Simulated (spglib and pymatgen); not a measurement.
## Rb3LiPb4: a form to analyse

Space group Cmcm (No. 63); a = 7.277 Å, b = 16.433 Å, c = 10.658 Å, α = 90.00°, β = 90.00°, γ = 90.00°

| atom | site | symmetry | x | y | z |
|---|---|---|---|---|---|
| Rb | 4c | m2m | 0.0000 | 0.2262 | 0.2500 |
| Rb | 8f | m.. | 0.0000 | 0.6128 | 0.0438 |
| Li | 4a | 2/m.. | 0.0000 | 0.0000 | 0.0000 |
| Pb | 8g | ..m | 0.2170 | 0.0335 | 0.7500 |
| Pb | 8f | m.. | 0.0000 | 0.1673 | 0.6068 |

Compute the powder pattern for Cu Kα1 radiation (λ = 1.54056 Å).

Simulated powder pattern, Cu Kα1, λ = 1.54056 Å (kinematic, ideal powder, no thermal factors, no anomalous dispersion; the 30 strongest lines at most, above 1 %, up to 2θ = 90°):

```json
[
 {"2θ (°)": "13.29", "d (Å)": "6.654", "I/Imax (%)": "31", "hkl": "(110)"},
 {"2θ (°)": "13.60", "d (Å)": "6.507", "I/Imax (%)": "100", "hkl": "(021)"},
 {"2θ (°)": "15.69", "d (Å)": "5.644", "I/Imax (%)": "50", "hkl": "(111)"},
 {"2θ (°)": "16.62", "d (Å)": "5.329", "I/Imax (%)": "20", "hkl": "(002)"},
 {"2θ (°)": "19.84", "d (Å)": "4.471", "I/Imax (%)": "42", "hkl": "(022)"},
 {"2θ (°)": "20.27", "d (Å)": "4.377", "I/Imax (%)": "33", "hkl": "(130)"},
 {"2θ (°)": "21.34", "d (Å)": "4.160", "I/Imax (%)": "19", "hkl": "(112)"},
 {"2θ (°)": "21.94", "d (Å)": "4.049", "I/Imax (%)": "20", "hkl": "(131)"},
 {"2θ (°)": "26.77", "d (Å)": "3.327", "I/Imax (%)": "79", "hkl": "(220)"},
 {"2θ (°)": "27.39", "d (Å)": "3.254", "I/Imax (%)": "58", "hkl": "(042)"},
 {"2θ (°)": "28.46", "d (Å)": "3.134", "I/Imax (%)": "85", "hkl": "(113)"},
 {"2θ (°)": "29.70", "d (Å)": "3.005", "I/Imax (%)": "48", "hkl": "(202)"},
 {"2θ (°)": "29.80", "d (Å)": "2.995", "I/Imax (%)": "38", "hkl": "(150)"},
 {"2θ (°)": "31.68", "d (Å)": "2.822", "I/Imax (%)": "47", "hkl": "(222)"},
 {"2θ (°)": "32.85", "d (Å)": "2.724", "I/Imax (%)": "38", "hkl": "(240)"},
 {"2θ (°)": "33.31", "d (Å)": "2.687", "I/Imax (%)": "65", "hkl": "(043)"},
 {"2θ (°)": "33.94", "d (Å)": "2.639", "I/Imax (%)": "52", "hkl": "(241)"},
 {"2θ (°)": "35.38", "d (Å)": "2.535", "I/Imax (%)": "26", "hkl": "(024)"},
 {"2θ (°)": "36.99", "d (Å)": "2.428", "I/Imax (%)": "27", "hkl": "(223)"},
 {"2θ (°)": "39.31", "d (Å)": "2.290", "I/Imax (%)": "23", "hkl": "(153)"},
 {"2θ (°)": "39.56", "d (Å)": "2.276", "I/Imax (%)": "31", "hkl": "(134)"},
 {"2θ (°)": "40.64", "d (Å)": "2.218", "I/Imax (%)": "22", "hkl": "(330)"},
 {"2θ (°)": "41.99", "d (Å)": "2.150", "I/Imax (%)": "22", "hkl": "(204)"},
 {"2θ (°)": "42.12", "d (Å)": "2.144", "I/Imax (%)": "19", "hkl": "(261)"},
 {"2θ (°)": "44.90", "d (Å)": "2.017", "I/Imax (%)": "30", "hkl": "(081)"},
 {"2θ (°)": "45.58", "d (Å)": "1.989", "I/Imax (%)": "31", "hkl": "(313)"},
 {"2θ (°)": "47.31", "d (Å)": "1.920", "I/Imax (%)": "25", "hkl": "(351)"},
 {"2θ (°)": "48.84", "d (Å)": "1.863", "I/Imax (%)": "26", "hkl": "(263)"},
 {"2θ (°)": "54.19", "d (Å)": "1.691", "I/Imax (%)": "21", "hkl": "(264)"},
 {"2θ (°)": "57.65", "d (Å)": "1.598", "I/Imax (%)": "25", "hkl": "(283)"}
]
```

Structure: Materials Project mp-1209665, relaxed with DFT. By spglib and pymatgen, symprec 0.01 Å.
